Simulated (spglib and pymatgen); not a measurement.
Space group P6₃22 (No. 182); a = b = 4.5797 Å, c = 4.2289 Å, α = β = 90.00°, γ = 120.00°

```
atom  site  symmetry       x       y       z
----  ----  --------  ------  ------  ------
Ni      6g       .2.  0.0000  0.3278  0.0000
N       2c       3.2  0.3333  0.6667  0.2500
```

In the conventional cell, repeated periodically, the N atom at (0.3333, 0.6667, 0.2500) of the first cell is replaced by Sc; no atom relaxes.

**Question.** What space group results, and how do the sites split?

**Answer.** Trigonal, point group 32 (order 6, from 12), Pearson symbol hP8. Sites in one of the equivalent settings:

Space group P312 (No. 149); a = b = 4.580 Å, c = 4.229 Å, α = β = 90.00°, γ = 120.00°

| atom | site | symmetry | x | y | z |
|---|---|---|---|---|---|
| Ni | 6l | 1 | 0.3278 | 0.3278 | 0.2500 |
| N | 1f | 3.2 | 0.6667 | 0.3333 | 0.5000 |
| Sc | 1c | 3.2 | 0.3333 | 0.6667 | 0.0000 |

Structure: Materials Project mp-2033, relaxed with DFT. By spglib and pymatgen, symprec 0.01 Å.
